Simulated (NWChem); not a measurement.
```tsv
	SMILES	formula	geometry optimised at
A	F/C=C/O[SiH3]	C2H5FOSi	PBE0/def2-SVP
B	[SiH](O[SiH3])(N)N	Si2N2H8O	B3LYP/6-31G* (spherical d)
C	C[SiH](C)Cl	C2H7ClSi	PBE0/def2-SVP
D	[NH2][Cd][SiH3]	CdSiNH5	PBE0/def2-SVP
```

### Question
Rank by dipole moment, lowest first, as NWChem gives it at PBE0/def2-TZVPP; def2 core potentials past Kr. Flexible species stand in one conformer each, which need not be the lowest.

### Answer
D (0.95 D), B (1.28 D), A (1.65 D), C (2.14 D)
